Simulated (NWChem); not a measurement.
Molecule: C2H4ClFSi; SMILES C=C(Cl)[SiH2]F

```xyz
9

C     -1.7679     0.3862     0.0000
C     -0.4344     0.4139     0.0000
Cl     0.4535     1.9175     0.0000
Si     0.6840    -1.0843     0.0000
F     -0.2783    -2.3969     0.0000
H     -2.2796    -0.5805     0.0000
H     -2.3743     1.2968     0.0000
H      1.5238    -1.1055    -1.2265
H      1.5238    -1.1055     1.2265
```
Atoms are numbered in this order, from 1.

Results from NWChem. Geometry: optimised at PBE0/def2-SVP. GIAO values for the isolated, static molecule; σ is the absolute isotropic shielding, δ = σ(reference) − σ with the isolated reference molecule computed at the same levels (13C: tetramethylsilane, 19F: trichlorofluoromethane, 1H: tetramethylsilane, 29Si: tetramethylsilane).

Predict the results for KT2/pcSseg-1. Quantities: δ C2 (ppm); σ Cl3 (ppm); δ Si4 (ppm); δ F5 (ppm); δ H6 (ppm); δ H7 (ppm); δ H8 (ppm).


- δ C2 (ppm): 138.9
- σ Cl3 (ppm): 711.6
- δ Si4 (ppm): -17.9
- δ F5 (ppm): -237.0
- δ H6 (ppm): 6.19
- δ H7 (ppm): 6.23
- δ H8 (ppm): 5.11
